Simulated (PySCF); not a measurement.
Gas-phase reaction: 2 SnHF₃ + Sn₂O₂ + 4 F₂ = 2 HOF + 4 SnF₃

Method: PySCF energies plus ideal-gas RRHO corrections (1 bar). † marks an energy on the PBE0/def2-TZVP geometry and frequencies; other levels use their own. CCSD(T) freezes the core. Open shells (unrestricted): SnF₃ (multiplicity 2); the rest are closed-shell singlets. Sn: scalar-relativistic def2 core potential, no spin-orbit coupling. SnHF₃, Sn₂O₂, SnF₃: computed as isolated molecules; such fragments, hydroxides, amides, oligomers or adducts are transient or little studied in the gas. CCSD(T) isn't extrapolated to the basis-set limit; its ΔH°(298 K) is -1067.1 kJ in def2-SVP and -1092.5 kJ in def2-TZVPP. The harmonic model lacks anharmonicity and excited electronic states, which grow with temperature; levels with a mode under 35 cm⁻¹ are left out. Warning, large T1 diagnostic: Sn₂O₂ (CCSD(T)/def2-TZVPP†).

```json
[
 {"level": "CCSD(T)/def2-TZVPP†", "ΔE electronic, kJ": "-1115", "ΔH°(298 K), kJ": "-1092", "ΔS°(298 K), J/K": "-30", "ΔG°(1400 K), kJ": "-1047"},
 {"level": "HF/def2-TZVP†", "ΔE electronic, kJ": "-1412", "ΔH°(298 K), kJ": "-1389", "ΔS°(298 K), J/K": "-30", "ΔG°(1400 K), kJ": "-1344"},
 {"level": "PBE/def2-SVP", "ΔE electronic, kJ": "-1101", "ΔH°(298 K), kJ": "-1079", "ΔS°(298 K), J/K": "-26", "ΔG°(1400 K), kJ": "-1040"},
 {"level": "PBE/def2-TZVP†", "ΔE electronic, kJ": "-1161", "ΔH°(298 K), kJ": "-1139", "ΔS°(298 K), J/K": "-30", "ΔG°(1400 K), kJ": "-1094"},
 {"level": "PBE0/def2-SVP†", "ΔE electronic, kJ": "-1139", "ΔH°(298 K), kJ": "-1116", "ΔS°(298 K), J/K": "-30", "ΔG°(1400 K), kJ": "-1071"},
 {"level": "r2SCAN/def2-TZVP†", "ΔE electronic, kJ": "-1225", "ΔH°(298 K), kJ": "-1202", "ΔS°(298 K), J/K": "-30", "ΔG°(1400 K), kJ": "-1157"}
]
```
ΔH° is lowest at HF/def2-TZVP† and highest at PBE/def2-SVP. No reference value is set beside these.
